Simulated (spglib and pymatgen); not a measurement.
**SrHIO: a form to analyse**

SrHIO: orthorhombic, a = 7.8003 Å, b = 4.2931 Å, c = 10.8905 Å, α = 90.00°, β = 90.00°, γ = 90.00°.

Problem. Compute d for (311) and (-1 2 1) and their interplanar angle.

Solution. d(311) = 2.179 Å, d(-1 2 1) = 2.033 Å, angle between normals 72.6°; both lie in the zone [-1 -4 7].

Problem. Compute d for (-1 1 1) and (-1 0 1) and their interplanar angle.

Solution. d(-1 1 1) = 3.555 Å, d(-1 0 1) = 6.341 Å, angle between normals 55.9°; both lie in the zone [101].

Problem. Compute d for (-2 1 3) and (1 2 -2) and their interplanar angle.

Solution. d(-2 1 3) = 2.259 Å, d(1 2 -2) = 1.935 Å, angle between normals 83.7°; both lie in the zone [-8 -1 -5].

Coordinates from mp-643385 of the Materials Project (computed, not measured). By spglib and pymatgen, symprec 0.01 Å.
